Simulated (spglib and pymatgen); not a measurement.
Simulated powder pattern, Co Kα, λ = 1.79026 Å (kinematic, ideal powder, no thermal factors, no anomalous dispersion; the 14 strongest lines at most, above 1 %, up to 2θ = 90°):

```tsv
2θ (°)	I/Imax (%)
29.21	20
38.02	73
41.87	42
45.36	100
48.74	59
49.77	65
52.78	49
55.89	28
68.77	14
69.54	20
74.66	34
78.93	17
83.87	17
88.76	18
```

Q: To which candidate does the pattern belong?
(A) HoGa2Ni3, P-62m (No. 189), a = b = 8.6782 Å, c = 4.0281 Å, α = β = 90.00°, γ = 120.00°
(B) HoAl3Ni2, P6/mmm (No. 191), a = b = 8.9324 Å, c = 4.0361 Å, α = β = 90.00°, γ = 120.00°
(C) Lu4Ga12Ni, Im-3m (No. 229), a = b = c = 8.3931 Å, α = β = γ = 90.00°
(D) Ho6Ni2Sn, Immm (No. 71), a = 9.3290 Å, b = 9.5871 Å, c = 10.0364 Å, α = β = γ = 90.00°

A: A, HoGa2Ni3, P-62m (No. 189), a = b = 8.6782 Å, c = 4.0281 Å, α = β = 90.00°, γ = 120.00°

Other candidates: Ho6Ni2Sn, DFT-relaxed, Materials Project mp-1189081; HoAl3Ni2, DFT-relaxed, Materials Project mp-1212127; Lu4Ga12Ni, DFT-relaxed, Materials Project mp-1106196.

Structure: Materials Project mp-1224460, relaxed with DFT. By spglib and pymatgen, symprec 0.01 Å.
